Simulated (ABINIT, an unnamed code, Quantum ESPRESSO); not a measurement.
**PbS (Fm-3m, 2 atoms in the cell) computed with different codes at matched settings**

Self-consistent single point.

```xyz
2
Lattice="0.0000 2.9308 2.9308 2.9308 0.0000 2.9308 2.9308 2.9308 0.0000" Properties=species:S:1:pos:R:3 pbc="T T T"
Pb     0.0000     0.0000     0.0000
S      2.9308     2.9308     2.9308
```

Shared settings, as the unnamed code writes them: kpoints.mp_grid.grid = 5 5 5; magnetization.spin_orbit = true; scf.occupations.method = fermi_dirac; scf.occupations.width = 0.01 eV. Potentials and cutoffs stand in the table.

```tsv
code	model	pressure (GPa)	cutoff
ABINIT	PBE, spin-orbit coupling, norm-conserving pseudopotentials (PseudoDojo nc-fr-04 PBE standard)	3.96	28 Ha
unnamed code	PBE with spin-orbit coupling, default PAW files	3.83	default
Quantum ESPRESSO	PBE, spin-orbit coupling, PseudoDojo fully relativistic norm-conserving (PBE) pseudopotentials	3.95	60 Ry
```

The spread over the programs that give each value: pressure within 0.13 GPa.

The unnamed code's pressure is given at a fixed set of plane waves, as the other plane-wave codes print theirs.

This mesh misses zone-boundary points where a band edge of such crystals can lie, so no gaps are given.

The starting cell has typed, rounded lattice constants, without a prior relaxation at this level. Its lattice was rescaled by a random factor within 2.5 % of one.

Keys are those of the unnamed code.
